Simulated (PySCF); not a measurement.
Gas-phase reaction: GeH4 + 2 C2HF + 2 CH4 = GeH2F2 + 3 C2H4

Method: PySCF energies plus ideal-gas RRHO corrections (1 bar). † marks an energy on the PBE0/def2-TZVP geometry and frequencies; other levels use their own. MP2 freezes the core. All species are closed-shell singlets. Ge: all electrons, no relativistic terms. GeH2F2: computed as isolated molecules; such fragments, hydroxides, amides, oligomers or adducts are transient or little studied in the gas. MP2 isn't extrapolated to the basis-set limit.

| level | ΔH°(298 K), kJ |
|---|---|
| MP2/def2-TZVPP† | … |
| PBE/def2-TZVP† | -515 |
| PBE0/def2-QZVP† | -539 |
| PBE0/def2-SVP† | … |
| PBE0/def2-TZVP | -534 |

Q: Some entries are withheld; supply them.

A: 
- MP2/def2-TZVPP†, ΔH°(298 K), kJ: -542
- PBE0/def2-SVP†, ΔH°(298 K), kJ: -510
